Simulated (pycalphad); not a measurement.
# Effect of Zn content in Cu-Zn

Source of the numbers: pycalphad with the COST 507 light-alloy database (1999); pressure 1 atm. No gas phase is included, though pure Zn would boil below 1084 °C. These are 1990s assessments: newer ones move some temperatures and phases. Phase fractions are per mole of atoms. Kinetics are ignored, which matters at the lower temperatures.

| alloy | liquidus (°C) | first solid | solidus (°C) | phases at 117 °C |
|---|---|---|---|---|
| Cu-0.2881Zn (wt.%) | 1084 | fcc | 1083 | fcc 1.00 |
| Cu-0.5761Zn (wt.%) | [?] | fcc | [?] | fcc 1.00 |
| Cu-0.864Zn (wt.%) | 1082 | fcc | 1081 | fcc 1.00 |
| Cu-1.152Zn (wt.%) | 1081 | fcc | 1079 | fcc 1.00 |
| Cu-1.728Zn (wt.%) | 1079 | fcc | 1076 | fcc 1.00 |
| Cu-2.303Zn (wt.%) | 1077 | fcc | 1074 | fcc 1.00 |

Q: Some entries are withheld; supply them.

A: 
- Cu-0.5761Zn (wt.%), liquidus (°C): 1083
- Cu-0.5761Zn (wt.%), solidus (°C): 1082
